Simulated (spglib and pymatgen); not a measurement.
DyBi in Fm-3m

Space group Fm-3m (No. 225); a = 6.3094 Å, b = 6.3094 Å, c = 6.3094 Å, α = 90.00°, β = 90.00°, γ = 90.00°

| atom | site | symmetry | x | y | z |
|---|---|---|---|---|---|
| Dy | 4b | m-3m | 0.5000 | 0.5000 | 0.5000 |
| Bi | 4a | m-3m | 0.0000 | 0.0000 | 0.0000 |

### Question
List all atoms of the conventional cell.

### Answer
8 atoms, in fractional coordinates:

```csv
atom,x,y,z
Dy,0.0000,0.0000,0.5000
Dy,0.0000,0.5000,0.0000
Dy,0.5000,0.0000,0.0000
Dy,0.5000,0.5000,0.5000
Bi,0.0000,0.0000,0.0000
Bi,0.0000,0.5000,0.5000
Bi,0.5000,0.0000,0.5000
Bi,0.5000,0.5000,0.0000
```

Coordinates from mp-22907 of the Materials Project (computed, not measured). Worked out with spglib and pymatgen to 0.01 Å.
